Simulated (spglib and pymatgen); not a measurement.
# PrCdPd structure problem

```yaml
crystal:
  lattice:
    - [7.71644, 0.00000, 0.00000]
    - [-3.85822, 6.68263, 0.00000]
    - [0.00000, 0.00000, 4.07280]
  atoms:
    - { symbol: Pr, position: [0.40653, 0.40653, 0.50000] }
    - { symbol: Pr, position: [0.00000, 0.59347, 0.50000] }
    - { symbol: Pr, position: [0.59347, 0.00000, 0.50000] }
    - { symbol: Cd, position: [0.74963, 0.74963, 0.00000] }
    - { symbol: Cd, position: [0.00000, 0.25037, 0.00000] }
    - { symbol: Cd, position: [0.25037, 0.00000, 0.00000] }
    - { symbol: Pd, position: [0.66667, 0.33333, 0.00000] }
    - { symbol: Pd, position: [0.33333, 0.66667, 0.00000] }
    - { symbol: Pd, position: [0.00000, 0.00000, 0.50000] }
```

Q: Give the reciprocal lattice vectors (with 2π) and the volume of the Brillouin zone.

A: rows in 1/Å:
```
0.8143  0.4701  0.0000
0.0000  0.9402  0.0000
0.0000  0.0000  1.5427
```

Zone volume 1.181 Å⁻³.

Q: How many irreducible k-points remain of a Γ-centred 12×12×12 mesh, with time reversal?

A: 133 of 1728.

Coordinates from mp-571641 of the Materials Project (computed, not measured). By spglib and pymatgen, symprec 0.01 Å.
